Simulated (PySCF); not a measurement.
Gas-phase reaction: 2 AlCl3.H2O + 2 AlO + Cl2 = 4 AlCl2OH

Method: PySCF energies plus ideal-gas RRHO corrections (1 bar). † marks an energy on the PBE0/def2-TZVP geometry and frequencies; other levels use their own. 6-31G* has spherical d functions here. Open shells (unrestricted): AlO (multiplicity 2); the rest are closed-shell singlets. B3LYP is the form with VWN-RPA correlation. Adducts (AlCl3.H2O) have no counterpoise correction, and HF, PBE, BLYP, B3LYP and PBE0 lack dispersion. AlCl3.H2O, AlCl2OH: computed as isolated molecules; such fragments, hydroxides, amides, oligomers or adducts are transient or little studied in the gas.

| level | ΔH°(298 K), kJ |
|---|---|
| B3LYP/6-31G* | -1080 |
| B3LYP/def2-TZVP† | -1130 |
| BLYP/def2-TZVP† | -1061 |
| M06-2X/def2-TZVP† | -1179 |
| PBE/def2-TZVP† | [?] |
| PBE0/def2-QZVP† | -1148 |
| PBE0/def2-SVP† | [?] |
| LDA/def2-TZVP† | -1106 |
| ωB97M-V/def2-TZVP† | [?] |
| ωB97X-V/def2-TZVP† | [?] |

Problem. Complete the blanks.

Solution. 
- PBE/def2-TZVP†, ΔH°(298 K), kJ: -1068
- PBE0/def2-SVP†, ΔH°(298 K), kJ: -1137
- ωB97M-V/def2-TZVP†, ΔH°(298 K), kJ: -1166
- ωB97X-V/def2-TZVP†, ΔH°(298 K), kJ: -1188
